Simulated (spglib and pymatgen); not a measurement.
Simulated powder pattern, Co Kα, λ = 1.79026 Å (kinematic, ideal powder, no thermal factors, no anomalous dispersion; the 14 strongest lines at most, above 1 %, up to 2θ = 90°):

```csv
2θ (°),I/Imax (%)
23.04,7.6
25.69,15
28.77,57
32.17,49
33.44,100
44.68,26
47.08,12
52.09,10
56.94,15
58.97,17
59.78,22
70.26,15
73.54,8.7
82.22,11
```

Task: Which structure gives this pattern?
A. K4Mn(MoO4)3, P-1 (No. 2), a = 7.9739 Å, b = 10.1278 Å, c = 10.3236 Å, α = 92.83°, β = 106.87°, γ = 106.32°
B. RbMoAsO6, Fddd, origin choice 1 (No. 70), a = 11.3135 Å, b = 13.1674 Å, c = 16.6154 Å, α = β = γ = 90.00°
C. Sr2MnMoO6, P4₂/n, origin choice 1 (No. 86), a = b = 8.0961 Å, c = 8.1624 Å, α = β = γ = 90.00°
D. Rb4Mn(MoO4)3, P31c (No. 159), a = b = 6.2226 Å, c = 24.2245 Å, α = β = 90.00°, γ = 120.00°

Result: D, Rb4Mn(MoO4)3, P31c (No. 159), a = b = 6.2226 Å, c = 24.2245 Å, α = β = 90.00°, γ = 120.00°

Other candidates: K4Mn(MoO4)3, DFT-relaxed, Materials Project mp-558825; Sr2MnMoO6, DFT-relaxed, Materials Project mp-705116; RbMoAsO6, DFT-relaxed, Materials Project mp-16991.

Coordinates from mp-1219695 of the Materials Project (computed, not measured). Analysis: spglib and pymatgen, 0.01 Å.
